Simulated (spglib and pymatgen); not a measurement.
```yaml
crystal:
  lattice:
    - [7.91493, -1.81319, 0.00000]
    - [7.91493, 1.81319, 0.00000]
    - [-3.81937, 0.00000, 14.33108]
  atoms:
    - { symbol: Zr, position: [0.66000, 0.66000, 0.96960] }
    - { symbol: Zr, position: [0.34000, 0.34000, 0.03040] }
    - { symbol: Zr, position: [0.00420, 0.00420, 0.66690] }
    - { symbol: Zr, position: [0.99580, 0.99580, 0.33310] }
    - { symbol: Zr, position: [0.82320, 0.82320, 0.45770] }
    - { symbol: Zr, position: [0.17680, 0.17680, 0.54230] }
    - { symbol: Zr, position: [0.43150, 0.43150, 0.83420] }
    - { symbol: Zr, position: [0.56850, 0.56850, 0.16580] }
    - { symbol: Zr, position: [0.00000, 0.00000, 0.00000] }
    - { symbol: Zr, position: [0.20450, 0.20450, 0.79620] }
    - { symbol: Zr, position: [0.79550, 0.79550, 0.20380] }
    - { symbol: Zr, position: [0.19490, 0.19490, 0.31000] }
    - { symbol: Zr, position: [0.80510, 0.80510, 0.69000] }
    - { symbol: Zr, position: [0.50000, 0.50000, 0.50000] }
    - { symbol: P, position: [0.37400, 0.37400, 0.60040] }
    - { symbol: P, position: [0.62600, 0.62600, 0.39960] }
    - { symbol: P, position: [0.06280, 0.06280, 0.85260] }
    - { symbol: P, position: [0.93720, 0.93720, 0.14740] }
    - { symbol: P, position: [0.63070, 0.63070, 0.65940] }
    - { symbol: P, position: [0.36930, 0.36930, 0.34060] }
    - { symbol: P, position: [0.17810, 0.17810, 0.11090] }
    - { symbol: P, position: [0.82190, 0.82190, 0.88910] }
```

Question: Compute the reciprocal basis b1, b2, b3 (a_i·b_j = 2π δ_ij).

Answer: rows in 1/Å:
```
 0.3969  -1.7326   0.1058
 0.3969   1.7326   0.1058
 0.0000   0.0000   0.4384
```

Zone volume 0.6030 Å⁻³.

Question: How many irreducible k-points remain of a Γ-centred 12×12×4 mesh, with time reversal?

Answer: 164 of 576.

Structure: Materials Project mp-583740, relaxed with DFT. Worked out with spglib and pymatgen to 0.01 Å.
